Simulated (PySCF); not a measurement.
Gas-phase reaction: 2 GaCl₂ + 2 H → GaH₂Cl + GaCl₃

Energies from PySCF (xtb for GFN2), thermal terms from the rigid-rotor harmonic-oscillator model, ideal gas at 1 bar. † marks an energy on the PBE0/def2-TZVP geometry and frequencies; other levels use their own. MP2 freezes the core. Open shells (unrestricted): GaCl₂ (multiplicity 2), H (multiplicity 2); the rest are closed-shell singlets. GFN2 has no spin-polarisation term. Ga: all electrons, no relativistic terms. GaCl₂, GaH₂Cl: computed as isolated molecules; such fragments, hydroxides, amides, oligomers or adducts are transient or little studied in the gas. MP2 isn't extrapolated to the basis-set limit; its ΔH°(298 K) is -612.2 kJ in def2-SVP and -628.1 kJ in def2-TZVPP. The harmonic model lacks anharmonicity and excited electronic states, which grow with temperature; levels with a mode under 35 cm⁻¹ are left out. Soft modes under 120 cm⁻¹ make the harmonic entropy rough for GaCl₂.

```json
[
 {"level": "GFN2-xTB", "ΔE electronic, kJ": "-686", "ΔH°(298 K), kJ": "-664", "ΔS°(298 K), J/K": "-248", "ΔG°(1000 K), kJ": "-410"},
 {"level": "MP2/def2-TZVPP†", "ΔE electronic, kJ": "-655", "ΔH°(298 K), kJ": "-628", "ΔS°(298 K), J/K": "-244", "ΔG°(1000 K), kJ": "-377"},
 {"level": "PBE/def2-SVP", "ΔE electronic, kJ": "-615", "ΔH°(298 K), kJ": "-589", "ΔS°(298 K), J/K": "-245", "ΔG°(1000 K), kJ": "-337"},
 {"level": "PBE/def2-TZVP†", "ΔE electronic, kJ": "-614", "ΔH°(298 K), kJ": "-587", "ΔS°(298 K), J/K": "-244", "ΔG°(1000 K), kJ": "-335"},
 {"level": "PBE0/def2-SVP†", "ΔE electronic, kJ": "-633", "ΔH°(298 K), kJ": "-606", "ΔS°(298 K), J/K": "-244", "ΔG°(1000 K), kJ": "-354"},
 {"level": "r2SCAN/def2-TZVP†", "ΔE electronic, kJ": "-638", "ΔH°(298 K), kJ": "-611", "ΔS°(298 K), J/K": "-244", "ΔG°(1000 K), kJ": "-359"},
 {"level": "ωB97M-V/def2-TZVP†", "ΔE electronic, kJ": "-662", "ΔH°(298 K), kJ": "-635", "ΔS°(298 K), J/K": "-244", "ΔG°(1000 K), kJ": "-383"}
]
```
ΔH° is lowest at GFN2-xTB and highest at PBE/def2-TZVP†. No reference value is set beside these.
